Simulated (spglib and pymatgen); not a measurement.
Space group Cmcm (No. 63); a = 4.1080 Å, b = 16.2571 Å, c = 10.8633 Å, α = β = γ = 90.00°

| atom | site | symmetry | x | y | z |
|---|---|---|---|---|---|
| Cs | 4c | m2m | 0.0000 | 0.2596 | 0.2500 |
| Ho | 4a | 2/m.. | 0.0000 | 0.0000 | 0.0000 |
| Co | 4c | m2m | 0.0000 | 0.5338 | 0.2500 |
| Se | 4c | m2m | 0.0000 | 0.0529 | 0.7500 |
| Se | 8f | m.. | 0.0000 | 0.6143 | 0.0652 |

Task: How many optical modes are there at Γ, of which symmetry, and which show in IR and Raman spectra?

Result: Point group mmm, 12 atoms in the primitive cell, 36 modes. Γ = 5Ag + 4B1g + B2g + 5B3g + 2Au + 7B1u + 7B2u + 5B3u. Acoustic: B1u + B2u + B3u. IR active: 6B1u + 6B2u + 4B3u. Raman active: 5Ag + 4B1g + B2g + 5B3g. Silent: 2Au. (Labels as in phonopy's character tables, standard setting.)

The structure is the DFT-relaxed one (GGA, GGA+U or r2SCAN) of Materials Project entry mp-13259. Analysis: spglib and pymatgen, 0.01 Å.
